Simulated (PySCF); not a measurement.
Gas-phase reaction: 2 ZnH2 + 2 C3H4 (cyclic) = 2 ZnCH3 + C4H6 (butadiene)

Computed with PySCF and rigid-rotor harmonic-oscillator thermochemistry at 1 bar. † marks an energy on the PBE0/def2-TZVP geometry and frequencies; other levels use their own. MP2 freezes the core. 6-31G* has spherical d functions here. Open shells (unrestricted): ZnCH3 (multiplicity 2); the rest are closed-shell singlets. B3LYP is the form with VWN-RPA correlation. Zn: all electrons, no relativistic terms. ZnH2, ZnCH3: computed as isolated molecules; such fragments, hydroxides, amides, oligomers or adducts are transient or little studied in the gas. MP2 isn't extrapolated to the basis-set limit.

MP2/def2-SVP† gives ΔH°(298 K) = -309 kJ.

Problem. What do B3LYP/def2-TZVP†, LDA/def2-TZVP†, B3LYP/6-31G* give?

Solution. B3LYP/def2-TZVP†: -347 kJ; LDA/def2-TZVP†: -316 kJ; B3LYP/6-31G*: -386 kJ. For scale, ΔH°(298 K) is -309 kJ at this level, -309 kJ at ωB97M-V/def2-TZVP†, and runs from -445 to -23 kJ over the 20 levels computed.
